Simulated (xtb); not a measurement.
tetraantimony (Sb4), singlet, geometry from GFN2-xTB. Base run: GFN1-xTB run with xtb.

Geometry (Å):
```xyz
4

Sb     1.6343    -0.1936    -0.4425
Sb    -0.9307    -1.2399    -0.7074
Sb    -0.1425    -0.0801     1.6963
Sb    -0.5610     1.5136    -0.5463
```
All else is at xtb's defaults.
Base energy -10.10121 Eh.

Each row names what was changed in the base input (with any setting that the change needs).

```json
[
 {"change": "base", "ΔE vs base (eV)": "0.00", "SCF cycles": "6"},
 {"change": "charge = 0; multiplicity = 5", "ΔE vs base (eV)": "5.43", "SCF cycles": "7"},
 {"change": "charge = -1; multiplicity = 2", "ΔE vs base (eV)": "-2.43", "SCF cycles": "7"},
 {"change": "charge = 2; multiplicity = 1", "ΔE vs base (eV)": "30.50", "SCF cycles": "6"},
 {"change": "charge = 1; multiplicity = 4", "ΔE vs base (eV)": "14.65", "SCF cycles": "7"},
 {"change": "charge = 0; multiplicity = 3", "ΔE vs base (eV)": "2.65", "SCF cycles": "7"},
 {"change": "charge = 1; multiplicity = 2", "ΔE vs base (eV)": "11.89", "SCF cycles": "6"}
]
```

All states are at the same geometry, so the differences are vertical. In GFN-xTB differences between charges lack an empirical shift and aren't ionisation energies, and spin states lack spin polarisation.
